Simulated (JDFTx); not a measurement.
An input for JDFTx (a modified build) (Co(0001), linear PCM (GLSSA13), water, 1 M NaF; bohr, hartree) and the course of its log:

```
lattice \
  4.6714031502 2.3357015656 0.0000000000 \
  0.0000000000 4.0455537878 0.0000000000 \
  0.0000000000 0.0000000000 41.5739747418
coords-type Lattice
ion Co 0.6666666668 0.6666666668 -0.1370843180 0
ion Co 0.0000000002 0.0000000002 -0.0456947730 0
ion Co 0.6666666668 0.6666666668 0.0456947730 0
ion Co 0.0000000002 0.0000000002 0.1370843180 0
ion-species pseudo/co_pbe_v1.2.upf
elec-cutoff 30 150
elec-ex-corr gga-PBE
coulomb-interaction Slab 001
coulomb-truncation-embed 0 0 0
kpoint-folding 12 12 1
elec-smearing Fermi 0.004
elec-n-bands 48
spintype z-spin
elec-initial-magnetization 6.8 no
initial-magnetic-moments Co 1.7 1.7 1.7 1.7
electronic-scf nIterations 100 energyDiffThreshold 1e-08 mixFraction 0.3
fluid LinearPCM
pcm-variant GLSSA13
fluid-solvent H2O
fluid-cation Na+ 1
fluid-anion F- 1
fluid-minimize nIterations 400 knormThreshold 1e-11
wavefunction read vac.wfns
elec-initial-eigenvals vac.eigenvals
dump-name f0.$VAR
dump End State Ecomponents EigStats BandEigs Forces ElecDensity IonicPositions Fillings Kpoints Dtot FluidDebug BoundCharge FluidDensity
```

```
[one cycle in 5 is shown, and the last three; fluid-solver lines are left out]
	FillingsUpdate:  mu: -0.174407320  nElectrons: 68.000000  magneticMoment: [ Abs: 7.57016  Tot: +6.85889 ]
SCF: Cycle:  0   F: -594.754771670702780   dF: +5.069e-07   |Residual|: 1.213e-03   |deigs|: 3.952e-05
	FillingsUpdate:  mu: -0.174316932  nElectrons: 68.000000  magneticMoment: [ Abs: 7.57092  Tot: +6.85893 ]
SCF: Cycle:  5   F: -594.754777328250952   dF: -3.276e-09   |Residual|: 6.390e-05   |deigs|: 3.752e-05
	FillingsUpdate:  mu: -0.174299651  nElectrons: 68.000000  magneticMoment: [ Abs: 7.57095  Tot: +6.85899 ]
SCF: Cycle: 10   F: -594.754777345811590   dF: -7.881e-08   |Residual|: 1.471e-05   |deigs|: 5.638e-05
	FillingsUpdate:  mu: -0.174313986  nElectrons: 68.000000  magneticMoment: [ Abs: 7.57093  Tot: +6.85902 ]
SCF: Cycle: 15   F: -594.754777329302669   dF: -1.565e-07   |Residual|: 7.314e-05   |deigs|: 1.650e-05
	FillingsUpdate:  mu: -0.174357069  nElectrons: 68.000000  magneticMoment: [ Abs: 7.57087  Tot: +6.85904 ]
SCF: Cycle: 20   F: -594.754777316749596   dF: -3.112e-08   |Residual|: 9.462e-05   |deigs|: 5.666e-05
	FillingsUpdate:  mu: -0.174323571  nElectrons: 68.000000  magneticMoment: [ Abs: 7.57087  Tot: +6.85904 ]
SCF: Cycle: 25   F: -594.754777291233722   dF: +5.463e-08   |Residual|: 1.178e-04   |deigs|: 2.362e-05
	FillingsUpdate:  mu: -0.174321492  nElectrons: 68.000000  magneticMoment: [ Abs: 7.57087  Tot: +6.85903 ]
SCF: Cycle: 30   F: -594.754777344085824   dF: +2.998e-09   |Residual|: 3.026e-05   |deigs|: 7.522e-06
	FillingsUpdate:  mu: -0.174317292  nElectrons: 68.000000  magneticMoment: [ Abs: 7.57087  Tot: +6.85903 ]
SCF: Cycle: 35   F: -594.754777347206982   dF: -2.065e-08   |Residual|: 2.342e-05   |deigs|: 1.418e-05
	FillingsUpdate:  mu: -0.174349184  nElectrons: 68.000000  magneticMoment: [ Abs: 7.57087  Tot: +6.85903 ]
SCF: Cycle: 40   F: -594.754777329284593   dF: -1.202e-09   |Residual|: 4.473e-05   |deigs|: 3.269e-05
	FillingsUpdate:  mu: -0.174316628  nElectrons: 68.000000  magneticMoment: [ Abs: 7.57087  Tot: +6.85903 ]
SCF: Cycle: 45   F: -594.754777331333003   dF: +1.069e-09   |Residual|: 7.105e-05   |deigs|: 2.820e-05
	FillingsUpdate:  mu: -0.174333647  nElectrons: 68.000000  magneticMoment: [ Abs: 7.57087  Tot: +6.85903 ]
SCF: Cycle: 50   F: -594.754777331040714   dF: +1.395e-08   |Residual|: 5.037e-05   |deigs|: 2.310e-05
	FillingsUpdate:  mu: -0.174311081  nElectrons: 68.000000  magneticMoment: [ Abs: 7.57087  Tot: +6.85903 ]
SCF: Cycle: 55   F: -594.754777345591719   dF: -4.777e-08   |Residual|: 1.738e-05   |deigs|: 2.175e-05
	FillingsUpdate:  mu: -0.174318654  nElectrons: 68.000000  magneticMoment: [ Abs: 7.57087  Tot: +6.85903 ]
SCF: Cycle: 60   F: -594.754777347644676   dF: -2.110e-09   |Residual|: 2.008e-05   |deigs|: 7.433e-06
	FillingsUpdate:  mu: -0.174348196  nElectrons: 68.000000  magneticMoment: [ Abs: 7.57087  Tot: +6.85903 ]
SCF: Cycle: 65   F: -594.754777220078267   dF: +1.254e-07   |Residual|: 1.727e-04   |deigs|: 4.383e-05
	FillingsUpdate:  mu: -0.174328604  nElectrons: 68.000000  magneticMoment: [ Abs: 7.57087  Tot: +6.85903 ]
SCF: Cycle: 70   F: -594.754777307714562   dF: +3.880e-08   |Residual|: 1.039e-04   |deigs|: 4.295e-06
	FillingsUpdate:  mu: -0.174311263  nElectrons: 68.000000  magneticMoment: [ Abs: 7.57087  Tot: +6.85903 ]
SCF: Cycle: 75   F: -594.754777346200740   dF: -1.798e-08   |Residual|: 2.836e-05   |deigs|: 1.833e-05
	FillingsUpdate:  mu: -0.174333334  nElectrons: 68.000000  magneticMoment: [ Abs: 7.57087  Tot: +6.85903 ]
SCF: Cycle: 80   F: -594.754777306601454   dF: +3.912e-08   |Residual|: 9.839e-05   |deigs|: 2.300e-05
	FillingsUpdate:  mu: -0.174322375  nElectrons: 68.000000  magneticMoment: [ Abs: 7.57087  Tot: +6.85903 ]
SCF: Cycle: 85   F: -594.754777343610044   dF: -9.216e-08   |Residual|: 3.486e-05   |deigs|: 1.779e-05
	FillingsUpdate:  mu: -0.174308856  nElectrons: 68.000000  magneticMoment: [ Abs: 7.57087  Tot: +6.85903 ]
SCF: Cycle: 90   F: -594.754777345520210   dF: -6.380e-08   |Residual|: 1.419e-05   |deigs|: 2.132e-05
	FillingsUpdate:  mu: -0.174313855  nElectrons: 68.000000  magneticMoment: [ Abs: 7.57087  Tot: +6.85903 ]
SCF: Cycle: 95   F: -594.754777340178862   dF: +5.628e-09   |Residual|: 2.604e-05   |deigs|: 6.245e-06
	FillingsUpdate:  mu: -0.174326210  nElectrons: 68.000000  magneticMoment: [ Abs: 7.57087  Tot: +6.85903 ]
SCF: Cycle: 97   F: -594.754777347433333   dF: -2.647e-08   |Residual|: 9.469e-06   |deigs|: 2.421e-05
	FillingsUpdate:  mu: -0.174317134  nElectrons: 68.000000  magneticMoment: [ Abs: 7.57087  Tot: +6.85903 ]
SCF: Cycle: 98   F: -594.754777287891216   dF: +5.954e-08   |Residual|: 1.123e-04   |deigs|: 9.587e-06
	FillingsUpdate:  mu: -0.174336283  nElectrons: 68.000000  magneticMoment: [ Abs: 7.57087  Tot: +6.85903 ]
SCF: Cycle: 99   F: -594.754777326955377   dF: -3.906e-08   |Residual|: 8.017e-05   |deigs|: 1.935e-05
SCF: None of the convergence criteria satisfied after 100 iterations.
IonicMinimize: Iter:   0  F: -594.754777326955377  |grad|_K:  0.000e+00
IonicMinimize: Converged (|grad|_K<1.000000e-04).
```

This run gave no converged result. The loop ran out of cycles short of its threshold. It has stalled and not diverged: the last ten energies span 1e-07 Ha, so the total is near its end, but levels, forces and charges aren't shown converged.
